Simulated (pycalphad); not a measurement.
All values are pycalphad results on the COST 507 light-alloy database (1999) (1 atm), not direct measurements. No gas phase is included, though pure Al would boil below 3050 K. The data set is of 1999 and partly superseded. Diffusion is slow at the low end, where real alloys seldom reach equilibrium.

Question: How does the equilibrium phase assembly of W-74.2Al (at.%) change on cooling from 3050 K to 500 K?

Answer: 
```
T (K)        phases above     phases below
--------  ---------------  ---------------
2061.3             liquid     bcc + liquid
1926 ± 1     bcc + liquid    AL2W + liquid
1706.9      AL2W + liquid   AL7W3 + liquid
1648.3     AL7W3 + liquid  AL77W23 + AL7W3
1580.1    AL77W23 + AL7W3    AL77W23 + bcc
1571.1      AL77W23 + bcc       AL4W + bcc
```
Changes were sought between steps of 75 K, so a narrower field can be missed.

Database names, with the compositions (at.%) that they take in these runs: AL2W: Al 67 W 33; AL7W3: Al 70 W 30; AL77W23: Al 77 W 23; AL4W: Al 80 W 20.
